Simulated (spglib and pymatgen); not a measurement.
# NbTe2 in C2/m

Space group C2/m (No. 12); a = 15.068 Å, b = 3.701 Å, c = 9.607 Å, α = γ = 90.00°, β = 111.45°

```csv
atom,site,symmetry,x,y,z
Nb,2a,2/m,0.0000,0.0000,0.0000
Nb,4i,m,0.1383,0.5000,0.2896
Te,4i,m,0.1464,0.5000,0.0154
Te,4i,m,0.2938,0.0000,0.3824
Te,4i,m,0.0061,0.0000,0.3041
```

**Question.** Decompose the zone-centre vibrations into irreducible representations and say which are IR or Raman active.

**Answer.** Point group 2/m, 9 atoms in the primitive cell, 27 modes. Γ = 8Ag + 4Bg + 5Au + 10Bu. Acoustic: Au + 2Bu. IR active: 4Au + 8Bu. Raman active: 8Ag + 4Bg. Silent: none. (Labels as in phonopy's character tables, standard setting.)

**Question.** Can this crystal be polar, piezoelectric or chiral, and how many independent tensor components has it?

**Answer.** Point group: 2/m
Centre of inversion: yes
Chiral (Sohncke) group: no
Spontaneous polarisation: forbidden
Dielectric tensor: 4 independent; non-zero ε11, ε22, ε33, ε13
Piezoelectric tensor: all zero
Elastic tensor: 13 independent; non-zero C11, C12, C13, C15, C22, C23, C25, C33, C35, C44, C46, C55, C66

(Cartesian frame: b along y, a along x; Voigt indices.)

Structure: Materials Project mp-11675, relaxed with DFT. By spglib and pymatgen, symprec 0.01 Å.
